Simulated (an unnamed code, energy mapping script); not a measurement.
# CrAuS2: energy mapping under r²SCAN, part 2 of 2

Aim: the exchange couplings of CrAuS2 from the energies of a few collinear orders, and the ordering temperature that they give.

r²SCAN; plane waves, collinear spin, no spin–orbit coupling.

So far. Step 2 (Parallel start in cell A (8 atoms)): The run ends ferromagnetic. Step 3 (Compensated +− start in cell A (8 atoms)): The run ends antiferromagnetic, 9.12 meV a magnetic atom above the parallel order of its cell.

In doubt: warnings of the run leave room for a lower electronic state (steps 6, 8, 9), so energies may not be the lowest and differences between runs may mislead.

## (5) Run 4 (parallel; cell C, 12 atoms)

The parallel order again, as the reference for this cell.

input.yaml

```yaml
crystal:
  lattice:
    - [-5.22345, -3.015760263, 0.0]
    - [-5.22345, 3.015760263, 0.0]
    - [-1.74115, -1.005253421, -7.154333333]
  atoms:
    - { symbol: Cr, position: [0.999933334, 0.666666667, 0.000199999], spin: 3.0 }
    - { symbol: Cr, position: [0.6666, 0.333333333, 0.000199999], spin: 3.0 }
    - { symbol: Cr, position: [0.333266667, 0.0, 0.000199999], spin: 3.0 }
    - { symbol: S, position: [0.606966667, 0.666666667, 0.1791] }
    - { symbol: S, position: [0.273633333, 0.333333333, 0.1791] }
    - { symbol: S, position: [0.9403, 0.0, 0.1791] }
    - { symbol: S, position: [0.391966667, 0.666666667, 0.8241] }
    - { symbol: S, position: [0.058633333, 0.333333333, 0.8241] }
    - { symbol: S, position: [0.7253, 0.0, 0.8241] }
    - { symbol: Au, position: [0.499366667, 0.666666667, 0.5019] }
    - { symbol: Au, position: [0.166033333, 0.333333333, 0.5019] }
    - { symbol: Au, position: [0.8327, 0.0, 0.5019] }
magnetization:
  spin_polarized: true
kpoints:
  mp_grid: { grid: [5, 5, 4] }
hamiltonian:
  xc: r2scan
scf:
  occupations: { method: fermi_dirac, width: 0.05 }
output:
  eigenvalues: true
```

Launch:

```sh
$ dft run input.yaml --threads 4 --pin off --max-ram 8192MiB --backend cpu --events-out ev --progress --plain --runs-dir out
```

Numbers of over 12 decimals in the logs are rounded to 6 here.

The log of the run:

```text
[...]
Crystal: 12 atoms, lattice volume = 225.400 Å³
Basis set: ecut = 500 eV, 5697 PW (Γ), exchange–correlation on 180×180×240 points (64 copies of the dense FFT grid, shifted against one another)
Bands: 87, of which v1, the nominal top of the filled ones, is band 68 counted from 1 (67 counted from 0)
Symmetry: 6 space group operations
[...]
k-point 0 ↑: bands = [... 64 lower, 8.5439, 8.5439, 9.0845, 9.0845, 9.3593, 9.3593, 9.3596, 9.3596, ... 15 higher]
  k-point 1 ↑: bands = [... 64 lower, 8.5577, 8.6548, 9.0775, 9.0775, 9.3616, 9.3616, 9.7164, 9.7164, ... 15 higher]
  k-point 2 ↑: bands = [... 64 lower, 8.5711, 8.8197, 9.0703, 9.0703, 9.3638, 9.3638, 10.0627, 10.0628, ... 15 higher]
  k-point 32 ↓: bands = [... 64 lower, 11.6646, 11.6831, 12.3861, 12.4626, 12.7167, 12.9657, 13.0225, 13.0936, ... 15 higher]
[key lines of the parts left out:]
SCF converged after 19 iterations
Magnetization: 9.0000 μB (72.0000 up, 63.0000 down)
Free energy (F): -55082.567773 eV
Fermi energy:    10.547147 eV
```

Elapsed: 2.1 min, on 4 threads of Arm Neoverse V1, shared host; peak memory 1.9 GiB.

The run ends ferromagnetic. For each magnetic atom its energy differs from the parallel run of the first cell by -0.12 meV, an error that one common reference would have brought in.

## (6) Order 5: uncompensated ++−, cell C of 12 atoms

This order reverses 4 of the 6 neighbours at 3.48 Å, 0 of the 6 neighbours at 6.03 Å and 2.67 of the 6 neighbours at 7.43 Å, counted for an average magnetic atom.

input.yaml, as its differences from that of step 5:

```diff
@@ -8,3 +8,3 @@
     - { symbol: Cr, position: [0.6666, 0.333333333, 0.000199999], spin: 3.0 }
-    - { symbol: Cr, position: [0.333266667, 0.0, 0.000199999], spin: 3.0 }
+    - { symbol: Cr, position: [0.333266667, 0.0, 0.000199999], spin: -3.0 }
     - { symbol: S, position: [0.606966667, 0.666666667, 0.1791] }
```

The log of the run:

```text
[...]
Crystal: 12 atoms, lattice volume = 225.400 Å³
Basis set: ecut = 500 eV, 5697 PW (Γ), exchange–correlation on 180×180×240 points (64 copies of the dense FFT grid, shifted against one another)
Bands: 87, of which v1, the nominal top of the filled ones, is band 68 counted from 1 (67 counted from 0)
Symmetry: 2 space group operations
[...]
k-point 0 ↑: bands = [... 64 lower, 9.0423, 9.0766, 9.3422, 9.3422, 9.3692, 11.7750, 11.7922, 11.8765, ... 15 higher]
  k-point 1 ↑: bands = [... 64 lower, 8.7506, 9.2886, 9.2936, 9.7099, 9.7100, 11.8041, 11.8318, 12.0383, ... 15 higher]
  k-point 2 ↑: bands = [... 64 lower, 9.0420, 9.0614, 9.3742, 10.0512, 10.0514, 11.7967, 11.8248, 12.0009, ... 15 higher]
  k-point 32 ↓: bands = [... 64 lower, 8.9380, 9.2794, 11.6309, 11.7500, 11.8915, 12.1175, 12.2580, 12.7485, ... 15 higher]
[key lines of the parts left out:]
SCF converged after 18 iterations
Magnetization: 3.0000 μB (69.0000 up, 66.0000 down)
Free energy (F): -55082.561655 eV
Fermi energy:    10.690761 eV
```

The job ended after 2.2 min (4 threads; peak memory 2 GiB).

The run ends ferrimagnetic, 2.04 meV a magnetic atom above the parallel order of its cell.

## (7) Order 6: parallel, cell D of 8 atoms

The parallel order again, as the reference for this cell.

input.yaml

```yaml
crystal:
  lattice:
    - [-1.74115, 3.015760263, 0.0]
    - [-5.22345, -3.015760263, 0.0]
    - [1.74115, 1.005253421, 7.154333333]
  atoms:
    - { symbol: Cr, position: [0.5, 0.833266667, 0.999800001], spin: 3.0 }
    - { symbol: Cr, position: [0.0, 0.333266667, 0.999800001], spin: 3.0 }
    - { symbol: S, position: [0.5, 0.4403, 0.8209] }
    - { symbol: S, position: [0.0, 0.9403, 0.8209] }
    - { symbol: S, position: [0.5, 0.2253, 0.1759] }
    - { symbol: S, position: [0.0, 0.7253, 0.1759] }
    - { symbol: Au, position: [0.5, 0.3327, 0.4981] }
    - { symbol: Au, position: [0.0, 0.8327, 0.4981] }
magnetization:
  spin_polarized: true
kpoints:
  mp_grid: { grid: [7, 5, 4] }
hamiltonian:
  xc: r2scan
scf:
  occupations: { method: fermi_dirac, width: 0.05 }
output:
  eigenvalues: true
```

The log of the run:

```text
[...]
Crystal: 8 atoms, lattice volume = 150.266 Å³
Basis set: ecut = 500 eV, 3833 PW (Γ), exchange–correlation on 108×180×240 points (64 copies of the dense FFT grid, shifted against one another)
Bands: 58, of which v1, the nominal top of the filled ones, is band 45 counted from 1 (44 counted from 0)
Symmetry: 4 space group operations
[...]
k-point 0 ↑: bands = [... 41 lower, 8.3544, 8.3549, 8.6612, 8.8325, 9.2750, 9.3597, 9.3599, 11.9991, ... 9 higher]
  k-point 1 ↑: bands = [... 41 lower, 8.3093, 8.6545, 8.6607, 8.8179, 9.2296, 9.7166, 9.7167, 12.1117, ... 9 higher]
  k-point 2 ↑: bands = [... 41 lower, 8.4995, 8.6584, 8.8194, 8.8250, 9.1744, 10.0629, 10.0630, 11.9196, ... 9 higher]
  k-point 43 ↓: bands = [... 41 lower, 9.0828, 11.4676, 11.4874, 12.7147, 12.9009, 13.0548, 13.1033, 13.1451, ... 9 higher]
[key lines of the parts left out:]
SCF converged after 19 iterations
Magnetization: 6.0000 μB (48.0000 up, 42.0000 down)
Free energy (F): -36721.711401 eV
Fermi energy:    10.551735 eV
```

Wall time 85 s (4 threads); peak memory 1.2 GiB; 5.6 min of CPU time.

The run ends ferromagnetic. For each magnetic atom its energy differs from the parallel run of the first cell by 0.11 meV, an error that one common reference would have brought in.

## (8) Run 7 (compensated +−; cell D, 8 atoms)

This order reverses 4 of the 6 neighbours at 3.48 Å, 4 of the 6 neighbours at 6.03 Å and 4 of the 6 neighbours at 7.43 Å, counted for an average magnetic atom.

input.yaml, as its differences from that of step 7:

```diff
@@ -7,3 +7,3 @@
     - { symbol: Cr, position: [0.5, 0.833266667, 0.999800001], spin: 3.0 }
-    - { symbol: Cr, position: [0.0, 0.333266667, 0.999800001], spin: 3.0 }
+    - { symbol: Cr, position: [0.0, 0.333266667, 0.999800001], spin: -3.0 }
     - { symbol: S, position: [0.5, 0.4403, 0.8209] }
```

The log of the run:

```text
[...]
Crystal: 8 atoms, lattice volume = 150.266 Å³
Basis set: ecut = 500 eV, 3833 PW (Γ), exchange–correlation on 108×180×240 points (64 copies of the dense FFT grid, shifted against one another)
Bands: 58, of which v1, the nominal top of the filled ones, is band 45 counted from 1 (44 counted from 0)
Symmetry: 2 space group operations
[...]
k-point 0 ↑: bands = [... 41 lower, 8.7380, 9.1377, 9.3371, 9.3388, 11.3078, 11.8401, 11.9896, 12.7727, ... 9 higher]
  k-point 1 ↑: bands = [... 41 lower, 8.7216, 9.1591, 9.7098, 9.7127, 11.5601, 11.9164, 12.0495, 12.6828, ... 9 higher]
  k-point 2 ↑: bands = [... 41 lower, 8.7770, 9.1952, 10.0486, 10.0499, 11.6348, 11.8178, 12.0110, 12.9022, ... 9 higher]
  k-point 43 ↓: bands = [... 41 lower, 8.5768, 8.7835, 8.9877, 9.2689, 11.7475, 12.0958, 12.2507, 12.4882, ... 9 higher]
[key lines of the parts left out:]
SCF converged after 18 iterations
Magnetization: -0.0000 μB (45.0000 up, 45.0000 down)
Free energy (F): -36721.691540 eV
Fermi energy:    10.606702 eV
```

Wall time 82 s (4 threads); peak memory 1.2 GiB; 5.4 min of CPU time.

The run ends antiferromagnetic, 9.93 meV a magnetic atom above the parallel order of its cell.

## (9) Parallel start in cell E (8 atoms)

A new cell needs its own zero of energy.

This run holds the same structure in another cell (b 6.032 → 3.482 Å, c 7.431 → 14.449 Å, α 105.7 → 83.1°, β 90.0 → 83.1°, γ 90.0 → 60.0°).

input.yaml

```yaml
crystal:
  lattice:
    - [1.74115, -3.015760263, 0.0]
    - [3.4823, 0.0, 0.0]
    - [1.74115, -1.005253421, 14.308666666]
  atoms:
    - { symbol: Cr, position: [0.833366666, 0.833366666, 0.499900001], spin: 3.0 }
    - { symbol: Cr, position: [0.333366666, 0.333366666, 0.9999], spin: 3.0 }
    - { symbol: S, position: [0.52985, 0.52985, 0.41045] }
    - { symbol: S, position: [0.02985, 0.02985, 0.91045] }
    - { symbol: S, position: [0.63735, 0.63735, 0.08795] }
    - { symbol: S, position: [0.13735, 0.13735, 0.58795] }
    - { symbol: Au, position: [0.58365, 0.58365, 0.24905] }
    - { symbol: Au, position: [0.08365, 0.08365, 0.74905] }
magnetization:
  spin_polarized: true
kpoints:
  mp_grid: { grid: [9, 9, 9] }
hamiltonian:
  xc: r2scan
scf:
  occupations: { method: fermi_dirac, width: 0.05 }
output:
  eigenvalues: true
```

The log of the run:

```text
[...]
Crystal: 8 atoms, lattice volume = 150.266 Å³
Basis set: ecut = 500 eV, 3827 PW (Γ), exchange–correlation on 108×108×432 points (64 copies of the dense FFT grid, shifted against one another)
Bands: 58, of which v1, the nominal top of the filled ones, is band 45 counted from 1 (44 counted from 0)
Symmetry: 12 space group operations
[...]
k-point 0 ↑: bands = [... 41 lower, 8.3550, 8.3550, 8.8197, 9.3597, 9.3597, 10.0629, 10.0629, 12.6082, ... 9 higher]
  k-point 1 ↑: bands = [... 41 lower, 8.3511, 8.3511, 8.8128, 9.3826, 9.3826, 10.0414, 10.0414, 12.6247, ... 9 higher]
  k-point 2 ↑: bands = [... 41 lower, 8.3409, 8.3409, 8.7912, 9.4470, 9.4470, 9.9804, 9.9804, 12.6711, ... 9 higher]
  k-point 84 ↓: bands = [... 41 lower, 9.0553, 12.5372, 12.5372, 12.6429, 12.6429, 13.0788, 13.0789, 13.3341, ... 9 higher]
[key lines of the parts left out:]
SCF converged after 19 iterations
Magnetization: 6.0000 μB (48.0000 up, 42.0000 down)
Free energy (F): -36721.711614 eV
Fermi energy:    10.565230 eV
```

Wall time 2.5 min (4 threads); peak memory 1.7 GiB; 9.7 min of CPU time.

The run ends ferromagnetic. For each magnetic atom its energy differs from the parallel run of the first cell by 0.00 meV, an error that one common reference would have brought in.

## (10) Order 9: compensated +−, cell E of 8 atoms

This order reverses 0 of the 6 neighbours at 3.48 Å, 0 of the 6 neighbours at 6.03 Å and 6 of the 6 neighbours at 7.43 Å, counted for an average magnetic atom.

input.yaml, as its differences from that of step 9:

```diff
@@ -7,3 +7,3 @@
     - { symbol: Cr, position: [0.833366666, 0.833366666, 0.499900001], spin: 3.0 }
-    - { symbol: Cr, position: [0.333366666, 0.333366666, 0.9999], spin: 3.0 }
+    - { symbol: Cr, position: [0.333366666, 0.333366666, 0.9999], spin: -3.0 }
     - { symbol: S, position: [0.52985, 0.52985, 0.41045] }
```

The log of the run:

```text
[...]
Crystal: 8 atoms, lattice volume = 150.266 Å³
Basis set: ecut = 500 eV, 3827 PW (Γ), exchange–correlation on 108×108×432 points (64 copies of the dense FFT grid, shifted against one another)
Bands: 58, of which v1, the nominal top of the filled ones, is band 45 counted from 1 (44 counted from 0)
Symmetry: 6 space group operations
[...]
k-point 0 ↑: bands = [... 41 lower, 9.3419, 9.3419, 10.0530, 10.0530, 11.6705, 11.9558, 11.9558, 12.8086, ... 9 higher]
  k-point 1 ↑: bands = [... 41 lower, 9.3662, 9.3662, 10.0327, 10.0327, 11.6960, 11.9558, 11.9558, 12.8148, ... 9 higher]
  k-point 2 ↑: bands = [... 41 lower, 9.4341, 9.4341, 9.9742, 9.9742, 11.7625, 11.9558, 11.9558, 12.8307, ... 9 higher]
  k-point 84 ↓: bands = [... 41 lower, 8.7335, 8.7496, 9.2843, 9.2975, 11.8702, 11.9183, 12.5671, 12.8483, ... 9 higher]
[key lines of the parts left out:]
SCF converged after 19 iterations
Magnetization: -0.0000 μB (45.0000 up, 45.0000 down)
Free energy (F): -36721.726652 eV
Fermi energy:    10.577785 eV
```

It took 2.4 min on 4 threads; peak memory 1.7 GiB.

The run ends antiferromagnetic, 7.52 meV a magnetic atom below the parallel order of its cell.

## (11) Mapping onto a Heisenberg model

Each energy difference is a sum of couplings weighted by the pairs that the order reverses. A few near shells are fitted to the differences by least squares. Energies are those extrapolated to zero occupation width, not the free energies F.

The orders side by side; each is measured from the parallel order in the same cell and on the same mesh:

```
                      order  atoms  energy (meV a magnetic atom)  moments (μB)  moments kept as typed  opposed neighbours at 3.48, 6.03, 7.43 Å
         parallel in cell A      8                          0.00          2.70                    yes                                   0, 0, 0
   compensated +− in cell A      8                          9.12          2.63                    yes                                   4, 4, 2
         parallel in cell C     12                          0.00          2.70                    yes                                   0, 0, 0
uncompensated ++− in cell C     12                          2.04  2.61 to 2.66                    yes                                4, 0, 2.67
         parallel in cell D      8                          0.00          2.70                    yes                                   0, 0, 0
   compensated +− in cell D      8                          9.93          2.64                    yes                                   4, 4, 4
         parallel in cell E      8                          0.00          2.70                    yes                                   0, 0, 0
   compensated +− in cell E      8                         -7.52          2.70                    yes                                   0, 0, 6
```

Fitted to E = −Σ J e·e over ordered pairs of unit vectors (J > 0 favours parallel moments):

```
 pair  distance (Å)  neighbours  J (meV)
Cr–Cr          3.48           6    0.643
Cr–Cr          6.03           6    0.984
Cr–Cr          7.43           6   -0.583
```

These orders cannot tell some unfitted shells from fitted ones: the value at 3.48 Å holds J(3.48) + J(6.96) + 2 J(9.21), the value at 6.03 Å holds J(6.03) − J(6.96) and the value at 7.43 Å holds J(7.43) + 2 J(8.92); other unfitted shells add to the values wholly or in part. No temperature is drawn.

Adding the shell at 8.21 Å gives 0.67, 0.99, -0.42 and -0.21 meV, an exact solve that tests nothing.

Limits of this fit: it misses the energies by up to 1.6 meV, so no temperature is drawn; 1 of the orders did not finish or lost their signs.

## (12) Results

| Property | Result |
| --- | --- |
| lowest order tried | compensated +− in cell E |
| largest fitted value (a combination of shells), Cr–Cr at 6.03 Å | 0.984 meV |

Of the orders tried, CrAuS2 prefers the order “compensated +− in cell E” under r²SCAN, with 0 of 6 neighbours at 3.48 Å, 0 of 6 neighbours at 6.03 Å and 6 of 6 neighbours at 7.43 Å opposed. The largest fitted value is 0.98 meV, at 6.03 Å. It is a combination of shells that these orders cannot split, so neither its size nor its sign can be laid on that pair alone. The orders also reverse pairs at 6.96 and 8.21 Å, which are not fitted, so the fitted values hold their part too. With 4 differences for 3 couplings the fit misses by 1.6 meV at most, which is not small: farther shells, terms beyond the Heisenberg form or the mesh can cause that. In the fitted orders moments change by up to 3.6 % against the parallel run of the same cell, so their size stays put. With a near shell that the orders cannot separate, no temperature is given.

[Logs and program files are shortened in this print: banners, set-up blocks, solver, clock and traceback lines can be left out without a mark of their own.]

[Logs are printed without paths, hosts, clocks, repeated set-up lines and the standing remarks that a program may print on its own settings, such as how far it seeks lower states.]

[Hosts, paths, dates, database ids (printed as entryN), source tags and the programs' standing remarks are cut or masked in the printed files.]

[Where a cell is said to come from a database of computed structures, the database is the Materials Project.]
